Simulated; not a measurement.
A series of proton affinity values:

A. N[Si](Cl)(Cl)Cl + H+ -> [NH3+][Si](Cl)(Cl)Cl
B. NB(N)F + H+ → NB([NH3+])F
C. NB(N)N + H+ → NB(N)[NH3+]
D. C[Si](N)(N)N + H+ → C[Si](N)(N)[NH3+]

Quantity: proton affinity (electronic energy difference), kcal/mol. Geometries: B3LYP-D3(BJ)/def2-TZVP minima from the program, one conformer each, not searched for the lowest. Correlated levels leave the core frozen unless marked. No spin-orbit coupling. No relativistic terms. CBS marks a two-point X^-3 extrapolation of the correlation energy; Hartree-Fock from the larger set. The bracket is a focal-point correction in the basis named. Positive means that the reaction releases energy.

```csv
,HF/cc-pV(D+d)Z,PBE0-D4/def2-TZVP (unnamed code + dftd4),wB97M-V/def2-TZVPD,"RI-MP2/CBS(cc-pV(T+d)Z,cc-pV(Q+d)Z)+[CCSD(T)-MP2]/cc-pV(T+d)Z"
A,204.9,206.1,201.9,[?]
B,214.3,209.9,205.6,[?]
C,232.2,226.1,221.2,[?]
D,240.7,234.4,229.6,[?]
```

### Question
Some entries are withheld; supply them.

### Answer

- A, RI-MP2/CBS(cc-pV(T+d)Z,cc-pV(Q+d)Z)+[CCSD(T)-MP2]/cc-pV(T+d)Z: 204.8
- B, RI-MP2/CBS(cc-pV(T+d)Z,cc-pV(Q+d)Z)+[CCSD(T)-MP2]/cc-pV(T+d)Z: 208.9
- C, RI-MP2/CBS(cc-pV(T+d)Z,cc-pV(Q+d)Z)+[CCSD(T)-MP2]/cc-pV(T+d)Z: 224.5
- D, RI-MP2/CBS(cc-pV(T+d)Z,cc-pV(Q+d)Z)+[CCSD(T)-MP2]/cc-pV(T+d)Z: 231.5
